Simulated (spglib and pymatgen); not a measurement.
# LaB2Pt2C: one structure

A powder of LaB2Pt2C is tetragonal.

Simulated powder pattern, Ag Kα, λ = 0.560885 Å (kinematic, ideal powder, no thermal factors, no anomalous dispersion; the 18 strongest lines at most, above 1 %, up to 2θ = 30°):

| 2θ (°) | I/Imax (%) |
|---|---|
| 5.96 | 33 |
| 8.77 | 11 |
| 11.68 | 12 |
| 11.94 | 30 |
| 12.18 | 8.0 |
| 13.12 | 100 |
| 16.54 | 29 |
| 16.73 | 13 |
| 17.60 | 10 |
| 20.45 | 29 |
| 21.46 | 27 |
| 23.48 | 11 |
| 24.01 | 4.9 |
| 24.24 | 4.3 |
| 26.42 | 13 |
| 26.99 | 26 |
| 28.97 | 5.4 |
| 29.30 | 11 |

Q: Assign Miller indices and find the cell.

A: Centring I, a = b = 3.899 Å, c = 10.788 Å, α = β = γ = 90.00°. Lines: 5.96° (002), 8.77° (101), 11.68° (110), 11.94° (004), 12.18° (103), 13.12° (112), 16.54° (200), 16.73° (114), 17.60° (202), 20.45° (204), 21.46° (116), 23.48° (220), 24.01° (008), 24.24° (222), 26.42° (224), 26.99° (312), 28.97° (314), 29.30° (208). The structure behind the pattern has space group I4/mmm (No. 139); the lines alone need not fix it.

Coordinates from mp-9219 of the Materials Project (computed, not measured). Worked out with spglib and pymatgen to 0.01 Å.
